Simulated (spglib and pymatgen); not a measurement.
Film: DySb, Fm-3m (No. 225), a = b = c = 6.1905 Å, α = β = γ = 90.00°.

Substrate: MgO, Fm-3m (No. 225), a = b = c = 4.1940 Å, α = β = γ = 90.00°; face (001).

### Question
Find a small coincidence cell for low-index faces of DySb on MgO (001), and its misfit.

### Answer
This is not unique; one that fits is lattice matching after Zur and McGill, cells up to 250 Å², about 3 % in length and 1 % in angle, strain as put on the film; geometry alone, chemistry at the interface ignored.

| film face | film meshes | substrate meshes | area (Å²) | side 1 (Å) | side 2 (Å) | angle (°) | strain 1 (%) | strain 2 (%) |
|---|---|---|---|---|---|---|---|---|
| (001) | 4 | 9 | 79.2 | 8.90 | 8.90 | 90.0 | +1.6 | +1.6 |
| (110) | none | – | – | – | – | – | – | – |
| (111) | 8 | 15 | 131.9 | 8.90 | 14.83 | 90.0 | +1.6 | -2.2 |
| (211) | 5 | 26 | 228.7 | 10.69 | 21.39 | 90.0 | -0.3 | -2.3 |

MgO: Structure: Materials Project mp-1265, relaxed with DFT.

Coordinates from mp-1007 of the Materials Project (computed, not measured). Worked out with spglib and pymatgen to 0.01 Å.
